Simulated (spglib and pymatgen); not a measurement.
Consider the following.

```cif
data_Fe4Hf4Si4
_chemical_formula_sum 'Hf4 Fe4 Si4'
_space_group_name_H-M_alt 'P 1'
_space_group_IT_number 1
_cell_length_a 6.31950
_cell_length_b 3.97073
_cell_length_c 6.82827
_cell_angle_alpha 90.000
_cell_angle_beta 90.000
_cell_angle_gamma 90.000
loop_
_space_group_symop_operation_xyz
  'x, y, z'
loop_
_atom_site_label
_atom_site_type_symbol
_atom_site_fract_x
_atom_site_fract_y
_atom_site_fract_z
_atom_site_occupancy
Hf1 Hf 0.98932 0.25000 0.30104 1
Hf2 Hf 0.01068 0.75000 0.69896 1
Hf3 Hf 0.51068 0.75000 0.80104 1
Hf4 Hf 0.48932 0.25000 0.19896 1
Fe1 Fe 0.15605 0.25000 0.94082 1
Fe2 Fe 0.84395 0.75000 0.05918 1
Fe3 Fe 0.34395 0.75000 0.44082 1
Fe4 Fe 0.65605 0.25000 0.55918 1
Si1 Si 0.29140 0.25000 0.60762 1
Si2 Si 0.70860 0.75000 0.39238 1
Si3 Si 0.20860 0.75000 0.10762 1
Si4 Si 0.79140 0.25000 0.89238 1
```

### Question
Determine the space group and list the independent atoms.

### Answer
Orthorhombic, point group mmm, Pearson symbol oP12; the primitive cell holds 12 atoms. Sites, in one of the equivalent choices of origin:

Space group Pnma (No. 62); a = 6.3195 Å, b = 3.9707 Å, c = 6.8283 Å, α = β = γ = 90.00°

```json
[
 {"atom": "Hf", "site": "4c", "symmetry": ".m.", "x": "0.4893", "y": "0.2500", "z": "0.1990"},
 {"atom": "Fe", "site": "4c", "symmetry": ".m.", "x": "0.1561", "y": "0.2500", "z": "0.9408"},
 {"atom": "Si", "site": "4c", "symmetry": ".m.", "x": "0.2086", "y": "0.7500", "z": "0.1076"}
]
```

The structure is the DFT-relaxed one (GGA, GGA+U or r2SCAN) of Materials Project entry mp-1102314. By spglib and pymatgen, symprec 0.01 Å.
